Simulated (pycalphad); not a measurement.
CALPHAD calculation (pycalphad, COST 507 light-alloy database (1999)), 1 atm. These are 1990s assessments: newer ones move some temperatures and phases. Diffusion is slow at the low end, where real alloys seldom reach equilibrium.

Task: How does the equilibrium phase assembly of Al-7.86Mn (at.%) change on cooling from 1577 °C to 257 °C?

Result: 
| T (°C) | phases above | phases below |
|---|---|---|
| 864.4 | LIQUID | AL4MN + LIQUID |
| 705.0 | AL4MN + LIQUID | AL6MN + LIQUID |
| 658.0 | AL6MN + LIQUID | AL6MN + FCC_A1 |
| 543.8 | AL6MN + FCC_A1 | AL12MN + AL6MN |
Changes were sought between steps of 40 K, so a narrower field can be missed.

Database names, with the compositions (at.%) that they take in these runs: AL4MN: Al 80 Mn 20; AL6MN: Al 86 Mn 14; AL12MN: Al 92 Mn 8. FCC_A1 is fcc.
